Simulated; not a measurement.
# Where V_Lu (site 1) puts its levels in the gap of LuSF (R-3m)

Aim: at which Fermi levels does V_Lu (site 1) in LuSF (R-3m) change its charge? The model is a cell of 192 host atoms with 1 Lu taken out.

Method: place-levels on PBEsol runs: charge-transition levels and formation energies with image-charge correction and potential alignment at the atomic sites.

### 1. Set-up

The cell holds 191 atoms: 63 Lu, 64 S and 64 F. Cell: a = 15.534 Å, b = 15.534 Å, c = 17.071 Å, α = 76.9°, β = 76.9°, γ = 60.0°. It derives from LuSF (space group R-3m). Nearest the centre at fractional (0.500, 0.500, 0.500): S123 at 2.66 Å, S82 at 2.66 Å, S75 at 2.66 Å, S70 at 2.66 Å, S111 at 2.66 Å, S118 at 2.66 Å, Lu174 at 3.88 Å, Lu162 at 3.88 Å.

Known beforehand: the electronic dielectric constant, (5.19, 5.19, 5.23), and the static one, (15.67, 15.67, 13.53), computed on the host (DFPT, PBEsol).

The cell's shortest repeat is 15.5 Å.

### 2. What was run first

Levels follow from differences of total energies between charge states.

The cell holds 3 electrons more than the neutral one, with a uniform background that keeps it neutral on the whole.

One of the inputs; charge, spin and start change from state to state.

The input, qm3.ideal/input.yaml:

```yaml
crystal:
  lattice:
    - [-1.94171548, 3.36314986, 0.0]
    - [-3.88343096, 0.0, 0.0]
    - [-1.94171548, 1.12104995, 8.23559399]
  atoms:
    - { symbol: Lu, position: [0.0, 0.0, 0.0] }
    - { symbol: Lu, position: [0.5, 0.5, 0.5] }
    - { symbol: S, position: [0.391202, 0.391202, 0.826394] }
    - { symbol: S, position: [0.608798, 0.608798, 0.173606] }
    - { symbol: F, position: [0.18223, 0.18223, 0.453311] }
    - { symbol: F, position: [0.81777, 0.81777, 0.546689] }
  supercell: [4, 4, 2]
  defects: [{ vacancy: 126 }]
total_charge: -3
basis:
  ecutwfc: 420
  xc_grid: 2
hamiltonian:
  xc: pbesol
kpoints:
  mp_grid: { grid: [1, 1, 1] }
scf:
  occupations: { method: fermi_dirac, width: 0.01 }
  max_iter: 80
output:
  forces: true
  charged_corrections:
    epsilon: [5.19, 5.19, 5.23]
    static_epsilon: [15.67, 15.67, 13.53]
    defect_position: [0.5, 0.5, 0.5]
  eigenvalues: true
checkpoint:
  write: "../qm3.ideal.run"
  compress: false
  write_wavefunctions: false
  write_every: 100000
```

On the command line:

```sh
dft run input.yaml --threads 32 --pin off --max-ram 84787MiB --backend cuda --events-out ev --progress --plain --runs-dir out --max-vram 78GiB
```

The energy is taken again at one point at (¼, ¼, ¼), on the structure that the input names.

The run of this state that the levels use, under PBEsol:

The input, qm3.quarter/input.yaml:

```yaml
crystal:
  checkpoint: "../qm3.relax.run"
  host: checkpoint
total_charge: -3
basis:
  ecutwfc: 420
  xc_grid: 2
hamiltonian:
  xc: pbesol
kpoints:
  mp_grid: { grid: [1, 1, 1], shift: [0.25, 0.25, 0.25] }
scf:
  occupations: { method: fermi_dirac, width: 0.01 }
  max_iter: 80
output:
  forces: true
  charged_corrections:
    epsilon: [5.19, 5.19, 5.23]
    static_epsilon: [15.67, 15.67, 13.53]
    defect_position: [0.5, 0.5, 0.5]
  eigenvalues: true
  eigenstates: { localisation: true }
checkpoint:
  read: "../qm3.relax.run"
  write: "../qm3.quarter.run"
  compress: false
  write_wavefunctions: false
  write_every: 100000
```

First single points under PBEsol at the zone centre alone; times on 1 × NVIDIA GB200 with 32 threads of Arm Neoverse V2, shared host:

```
charge  moment (μB)  occupations    outcome   time
    −3            0  fermi-dirac  converged  3.9 s
    −2            1  fermi-dirac  converged  7.7 s
     0            1  fermi-dirac  converged   11 s
```

Relaxations under PBEsol at the zone centre alone; times on 1 × NVIDIA GB200 with 32 threads of Arm Neoverse V2, shared host:

```csv
charge,moment (μB),occupations,outcome,steps,largest displacement against the far atoms (Å),time
−3,0,fixed,converged,5,0.12,13 s
−2,1,fixed,not converged,-,-,11 s
−2,1,fermi-dirac,converged,5,0.11,26 s
0,1,fixed,converged,5,0.08,30 s
```

Single points under PBEsol at one point at (¼, ¼, ¼); times on 1 × NVIDIA GB200 with 32 threads of Arm Neoverse V2, shared host:

```csv
charge,moment (μB),occupations,outcome,time
−3,0,fermi-dirac,converged,10 s
−2,1,fermi-dirac,converged,25 s
0,1,fermi-dirac,converged,30 s
```

Distances (Å) from the ideal centre to the nearest atoms after relaxation with PBEsol:

| charge | moment (μB) | 1. | 2. | 3. | 4. | 5. | 6. |
| --- | --- | --- | --- | --- | --- | --- | --- |
| −3 | 0 | S 2.77 | S 2.77 | S 2.77 | S 2.78 | S 2.78 | S 2.78 |
| −2 | 1 | S 2.75 | S 2.75 | S 2.76 | S 2.76 | S 2.76 | S 2.77 |
| 0 | 1 | S 2.70 | S 2.71 | S 2.73 | S 2.74 | S 2.74 | S 2.74 |

### 3. Levels against the band edges, PBEsol, the zone centre alone

The input, levels.ideal.yaml:

```yaml
host:
  run: host.ideal.run
states: [qm3.ideal.run, qm2_M1.ideal.run, q0_M1.ideal.run]
chemical_potentials:
  Lu:
    energy: -14611.483177
    dataset: <sha256 of the dataset>
```

On the command line:

```sh
dft place-levels levels.ideal.yaml -- --threads 32 --pin off --max-ram 84787MiB
```

Numbers of over 12 decimals in the logs are rounded to 6 here.

What it wrote:

```text
(0/-2) 0.846 eV above the valence edge, 1.283 eV under the conduction edge; its two readings part by 0.033 eV
(-2/-3) 2.077 eV above the valence edge, 0.051 eV under the conduction edge
formation energy of charge 0: +9.795 eV with the Fermi level at the valence edge
formation energy of charge -2: +11.487 eV with the Fermi level at the valence edge
formation energy of charge -3: +13.564 eV with the Fermi level at the valence edge
  edges by pbesol, gap 2.129 eV; the host is sampled to repeats of 15.53 Å
[... the lines on each state left out ...]
```

Elapsed: 0.18 s, on 32 threads of Arm Neoverse V2, shared host.

Under PBEsol the gap is 2.13 eV, (0/−2) 0.85, (−2/−3) 2.08 eV.

### 4. Placing the levels, PBEsol, the zone centre alone

levels.relax.yaml is levels.ideal.yaml with these lines changed:

```diff
-  run: host.ideal.run
-states: [qm3.ideal.run, qm2_M1.ideal.run, q0_M1.ideal.run]
+  run: host.relax.run
+states: [qm3.relax.run, q0_M1.relax.run]
```

On the command line:

```sh
dft place-levels levels.relax.yaml -- --threads 32 --pin off --max-ram 84787MiB
```

What it wrote:

```text
(0/-3) 0.360 eV above the valence edge, 1.769 eV under the conduction edge
formation energy of charge 0: +9.436 eV with the Fermi level at the valence edge
formation energy of charge -3: +10.516 eV with the Fermi level at the valence edge
  edges by pbesol, gap 2.129 eV; the host is sampled to repeats of 15.53 Å
[... the lines on each state left out ...]
```

Wall time 0.12 s (32 threads of Arm Neoverse V2, shared host).

Under PBEsol the gap is 2.13 eV, (0/−3) 0.36 eV.

### 5. place-levels, PBEsol, one point at (¼, ¼, ¼)

A charged cell interacts with its images and the background, and its potential has another zero than the host's. place-levels removes the first by a point-charge model, screened by the static dielectric constant since the ions have relaxed around the charge, and the second by comparing potentials at atoms far from the defect.

The host is a run of the defect-free crystal in the same cutoffs, grids and k-points, so that basis and sampling errors cancel in part in the differences. The host is run in a cell of 6 atoms on a matching mesh. Its band edges are searched through the zone by a band path, so the gap is smaller than, or equal to, that on the mesh. Chemical potentials are energies per atom of Lu (hcp), run with the same functional and cutoff.

The input, levels.quarter.yaml:

```yaml
host:
  run: host.quarter.run
states: [qm3.quarter.run, qm2_M1.quarter.run, q0_M1.quarter.run]
geometry_from:
  qm3.quarter.run: qm3.relax.run
  qm2_M1.quarter.run: qm2_M1.relax_smeared.run
  q0_M1.quarter.run: q0_M1.relax.run
  host.quarter.run: host.relax.run
chemical_potentials:
  Lu:
    energy: -14611.483177
    dataset: <sha256 of the dataset>
```

On the command line:

```sh
dft place-levels levels.quarter.yaml -- --threads 32 --pin off --max-ram 84787MiB
```

What it wrote:

```text
[... repeated set-up lines and file paths are left out, and long positions are rounded to six places ...]
(0/-2) 0.159 eV above the valence edge, 1.977 eV under the conduction edge
(-2/-3) 0.573 eV above the valence edge, 1.562 eV under the conduction edge
formation energy of charge 0: +9.680 eV with the Fermi level at the valence edge
formation energy of charge -2: +9.998 eV with the Fermi level at the valence edge
formation energy of charge -3: +10.572 eV with the Fermi level at the valence edge
  edges by pbesol, gap 2.136 eV; the host is sampled to repeats of 15.53 Å
  the defect's cells are sampled to repeats of 15.53 Å, like sampling
  charge 0: +0.000 eV for its dipole among its images, +0.000 omitted
  states[2] (q0_M1.quarter.run): levels filled in part (TS 0.010 eV): its energy is of no whole electron's
  charge -2: -1028737.5709 eV with its correction of +0.672 eV, at epsilon [15.67, 15.67, 13.53], aligned at sites: -0.1556 eV, mean over 87 atomic sites at or beyond 7.77 Å from the defect at [0.5000, 0.5000, 0.5000], with +0.000000 for the charge's moments [...]
  states[1] (qm2_M1.quarter.run): levels filled in part (TS 0.007 eV): its energy is of no whole electron's
[...]
of states[2] (q0_M1.quarter.run): its displacements don't fall off away from the defect: farther atoms stand 0.018 Å off the host's places. [...]
  of states[1] (qm2_M1.quarter.run): how wide its charge is, is not read beside other atoms or cores, and a band state would take no correction. [...]
  of states[0] (qm3.quarter.run): how wide its charge is, is not read beside other atoms or cores, and a band state would take no correction. [...]
```

Elapsed: 0.33 s, on 32 threads.

Under PBEsol the gap is 2.14 eV, (0/−2) 0.16, (−2/−3) 0.57 eV; the stage before (PBEsol, at other k-points) gave a gap of 2.13 eV.

Levels between the charges placed, in eV above the valence top:

```
        gap (eV)  (0/−2)  (−2/−3)
PBEsol      2.14    0.16     0.57
```

Corrections by state:

| charge | moment (μB) | image terms and alignment (eV) | band filling (eV) | ε used | over the lowest of its charge, as the program ranks them, band filling apart (eV) |
| --- | --- | --- | --- | --- | --- |
| 0 | 1.0 | 0.000 | - | - | 0.000 |
| −2 | 1.0 | 0.672 | - | principal values (13.53, 15.67, 15.67) | 0.000 |
| −3 | 0.0 | 1.262 | - | principal values (13.53, 15.67, 15.67) | 0.000 |

From the program's caveats on the states, each cut to its opening words:

- charge 0 (1 μB): its displacements don't fall off away from the defect: farther atoms stand 0.018 Å off the host's places
- charge −2 (1 μB), −3: how wide its charge is, is not read beside other atoms or cores, and a band state would take no correction
- charge −2 (1 μB): the host's ions (past the first shell or, of a walk that freed a part, those that it held) aren't shown at rest: they stand up to 0.095 Å off their sites, 0.99 [...]
- charge −2 (1 μB): its displacements don't fall off away from the defect: farther atoms stand 0.015 Å off the host's places

Chemical potentials of the elements' reference phases, run alike. Formation energy by charge state (elemental references; gap 2.14 eV):

```
charge  at valence top (eV)  at conduction bottom (eV)  correction included (eV)
     0                 9.68                       9.68                      0.00
    −2                10.00                       5.73                      0.67
    −3                10.57                       4.16                      1.26
```

```
Fermi level (eV)  lowest formation energy (eV)
            0.00                          9.68
            0.19                          9.61
            0.39                          9.22
            0.58                          8.83
            0.78                          8.24
            0.97                          7.66
            1.17                          7.07
            1.36                          6.49
            1.55                          5.91
            1.75                          5.33
            1.94                          4.75
            2.14                          4.16
```

### 6. The ladder

Levels between neighbouring charges, in eV above each run's own valence top:

```csv
,gap (eV),(0/−2),(−2/−3),(0/−3),GPU time a state at this stage (restarts are quicker than cold starts)
"PBEsol on ideal sites, zone centre alone",2.13,0.85,2.08,-,7.5 s
"PBEsol, zone centre alone (relaxations)",2.13,-,-,0.36,23 s
"PBEsol, (¼, ¼, ¼)",2.14,0.16,0.57,-,22 s
```

### 7. What came out

| Quantity | Value |
| --- | --- |
| gap of the host | 2.14 eV (PBEsol) |
| level (0/minus 2) | 0.16 eV above the valence top |
| level (minus 2/minus 3) | 0.57 eV above the valence top |
| lowest of the charges placed, just above the valence top (0.02 eV) | 0 |
| lowest of the charges placed, just below the conduction bottom (0.02 eV) | −3 |
| lowest formation energy at mid-gap of the charges run, elemental references | 7.37 eV |

Of the charges placed (−3, −2 and 0), the lowest changes at 0.16 eV (0/−2) and 0.57 eV (−2/−3) above the valence top, in a gap of 2.14 eV. (0/−2) and (−2/−3) lie nearer to a band edge than the share of the finite-size correction in them (0.34 and 0.59 eV), and that correction holds for a localised charge alone. Charge −1 is missing from the list. Charges above 0 and below −3 were not placed, so these runs say nothing of levels that involve them. States placed: 0 at 1 μB; −2 at 1 μB; −3 at 0 μB. Other spin states or structures, where not listed, weren't placed. What this leaves open: one k-point off the zone centre stands for the whole zone; PBEsol makes the gap too small and tends to spread out bound carriers; where a gas molecule sets a chemical potential or the host's formation energy, its binding is uncorrected; spin–orbit coupling, which can matter with heavy atoms, is left out; force components of up to 0.17 eV/Å remain in a run at the final settings.

[Logs are printed without paths, hosts, clocks, repeated set-up lines and the standing remarks that a program may print on its own settings, such as how far it seeks lower states.]

[Hosts, paths, dates, database ids (printed as entryN), source tags and the programs' standing remarks are cut or masked in the printed files.]

[Where a table of states has a column of steps, it counts the stored structures, which are thinned; the runs took as many ionic steps or more.]

[A defect's name tells the site on which it was built; relaxed atoms can leave that site.]

[For some hosts the program warned that the k-mesh of the response run may be too coarse for force constants and the static dielectric constant; such warnings are not shown here.]
